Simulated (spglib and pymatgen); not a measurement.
## BaCeO3: a form to analyse

Space group Pnma (No. 62); a = 6.248 Å, b = 8.813 Å, c = 6.260 Å, α = β = γ = 90.00°

| atom | site | symmetry | x | y | z |
|---|---|---|---|---|---|
| Ba | 4c | .m. | 0.0233 | 0.2500 | 0.5067 |
| Ce | 4a | -1 | 0.0000 | 0.0000 | 0.0000 |
| O | 4c | .m. | 0.4827 | 0.2500 | 0.4252 |
| O | 8d | 1 | 0.2217 | 0.5404 | 0.2775 |

### Question
With the formal charges Ba +2, Ce +4, O -2, give the electrostatic site potentials and the Ewald energy per formula unit.

### Answer
Ewald energy -160.00 eV per BaCeO3 (-15438 kJ/mol). Potentials: Ba (4c) -18.43 V, Ce (4a) -39.28 V, O (4c) 20.98 V, O (8d) 21.01 V (zero of potential: the cell average). This is the point-charge term alone, without repulsion, polarisation or covalency.

Structure: Materials Project mp-3187, relaxed with DFT. (spglib and pymatgen; tolerance 0.01 Å.)
